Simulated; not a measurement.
Worked example: self-consistent single point of a (001) slab of Sc (cut from a parent of space group no. 194; 4 atoms in the cell).

Computed with PBE (plane waves, PAW).

The change in words: vacuum of 8 angstrom (first run: 14 Å); efield.axis: default → 3; efield.dipole_correction: default → true. Reference geometry:
```
Sc
1.0
    3.31993     0.00000     0.00000
   -1.65996     2.87514     0.00000
    0.00000     0.00000    21.92872
Sc
4
Cartesian
  1.65997   0.95838   9.64291
  0.00000   1.91676   7.00000
  1.65997   0.95838  14.92872
  0.00000   1.91676  12.28580
```

Reference input (self-consistent single point, DFT, PBE, plane waves, default PAW files): basis.ecutwfc = 420 eV; kpoints.mp_grid.grid = 10 10 1; hamiltonian.xc = pbe; hamiltonian.pseudopotentials = {kind: paw} (the program's default PAW files); scf.occupations.method = fermi_dirac; scf.occupations.width = 0.1 eV. This run's input differs from it in these lines:

Input for the program:
```diff
@@ -5,8 +5,8 @@
     - [-1.65996500, 2.87514400, 0.00000000]
-    - [0.00000000, 0.00000000, 21.92871600]
+    - [0.00000000, 0.00000000, 15.92872200]
   atoms:
-    - { symbol: Sc, position: [0.66666700, 0.33333300, 0.43973900] }
-    - { symbol: Sc, position: [0.33333300, 0.66666700, 0.31921600] }
-    - { symbol: Sc, position: [0.66666700, 0.33333300, 0.68078400] }
-    - { symbol: Sc, position: [0.33333300, 0.66666700, 0.56026100] }
+    - { symbol: Sc, position: [0.66666700, 0.33333300, 0.41704000] }
+    - { symbol: Sc, position: [0.33333300, 0.66666700, 0.25111900] }
+    - { symbol: Sc, position: [0.66666700, 0.33333300, 0.74888100] }
+    - { symbol: Sc, position: [0.33333300, 0.66666700, 0.58296000] }
 basis:
@@ -18,2 +18,5 @@
   pseudopotentials: { kind: paw }
+efield:
+  axis: 3
+  dipole_correction: true
 scf:
@@ -23,3 +26,2 @@
   eigenvalues: true
-  stress: true
```

Output (repeated stretches shortened):

```
SCF iter   1: F=—  HF=-8541.864874 eV  |F-HF|=—  |Δ(HF+E_count)|=         —  Δρ=3.35e-3  dr2=7.48e-2  ethr=1.77e-3  p=0.000 e·Å  D=1.19e-13 V/Å  ΔV_dip=-0.00 eV  dr2_dipole=1.72e-8  V_vac-E_F(+/−)=3.33/3.40 eV  ⟨swp⟩=4.5  Hψ=3472  notcnv=0
all-band conjugate gradients solve this SCF's bands
efield: sawtooth ramp at fractional position 0.9500 (placed from the atoms, in the widest stretch of the axis that holds none …
   [... lines left out ...]
WARN: efield: at this solve's end the planar-averaged density reaches 1.00e-2 e/Å³ inside the ramp window [0.8872, 0.1128] (bound 1e-5 e/Å³) …
SCF 1 converged in 8 iterations: F = -8541.861296 eV  dr2 = 3.42e-8
Free energy (F): -8541.861296 eV
Internal energy: -8541.539890 eV  (E = F + TS)
E sigma→0 (E₀):  -8541.700593 eV
Entropy (-TS):   -0.321406 eV (-80.351 meV/atom)
Fermi energy:    4.995654 eV
Dipole field:    D = 0.000002 V/Å  (p = 0.000002 e·Å, saw-weighted, corrected)
Work function:   Φ+ = withheld (plateau slope 1.1e0 eV/Å)   Φ− = withheld (plateau slope 8.4e-1 eV/Å)
Levels:          The Fermi level and band energies are counted from a zero that moves with the ramp; work functions are not
Vacuum region:   at the solve's end the planar-averaged density reaches 1.00e-2 e/Å³ inside the ramp window [0.8872, 0.1128] (bound 1e-5 e/Å³)
--- Forces (eV/Å), atoms counted from 1 ---
  atom   1  Sc     0.00000000     0.00000000    -0.21079214
  atom   2  Sc     0.00000000    -0.00000000     0.25614251
  atom   3  Sc     0.00000000     0.00000000    -0.25614207
  atom   4  Sc    -0.00000000    -0.00000000     0.21079098
```

The run converged in 8 iterations. Against the reference run the free energy stays essentially unchanged (within 1 meV/atom) and the largest force goes from 0.269 to 0.256 eV/Å.

The starting cell has typed, rounded lattice constants, without a prior relaxation at this level. The slab is cut from that crystal, and its faces are unrelaxed. Its lattice was rescaled by up to half a per cent.
